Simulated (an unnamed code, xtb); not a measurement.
Breaking a bond: AsH (cation, charge +1), lowest doublet found (which spin is the ground state isn't settled by this scan).

ROCCSDT = CCSDT on ROHF/aug-cc-pVTZ, cores with 3d frozen run with the unnamed code; GFN1-xTB (xtb); NEVPT2 = SC NEVPT2 on CASSCF(5,5)/aug-cc-pVTZ, cores with 3d frozen (unnamed code).

Energies are in kJ/mol, each relative to the lowest point of its own curve between 1.24 and 1.90 Å, where full CI is lowest.

| R / Å | ROCCSDT | GFN1-xTB | NEVPT2 |
|---|---|---|---|
| 1.08 | 387.5 | 421.4 | 389.1 |
| 1.17 | 210.0 | 198.9 | 211.4 |
| 1.24 | 120.8 | 103.9 | 122.0 |
| 1.32 | 55.8 | 43.6 | 56.8 |
| 1.36 | 34.6 | 25.8 | 35.5 |
| 1.42 | 13.6 | 9.4 | 14.2 |
| 1.46 | 5.4 | 3.5 | 5.8 |
| 1.53 | 0.0 | 0.0 | 0.0 |
| 1.57 | 0.9 | 0.9 | 0.7 |
| 1.62 | 5.3 | 4.3 | 4.6 |
| 1.71 | 19.7 | 15.3 | 18.5 |
| 1.79 | 37.4 | 29.1 | 35.7 |
| 1.90 | 65.9 | 52.4 | 63.4 |
| 2.04 | 104.5 | 85.5 | 101.0 |
| 2.17 | 139.5 | 115.7 | 135.0 |
| 2.38 | 189.2 | 160.8 | 183.0 |
| 2.64 | — | 209.0 | 226.5 |
| 2.97 | — | 256.0 | 257.8 |
| 3.33 | — | 289.2 | 272.4 |

Dashes: no converged value, or the column stops at the first point that the program doubted or that broke a chosen test of continuity, which isn't proof of a fault.

The scan ran from 1.08 to 5.05 Å; beyond the distances shown full CI changes its symmetry label. The T1 diagnostic of CCSD on the restricted reference of ROCCSDT exceeds 0.045 at 2.64 Å.
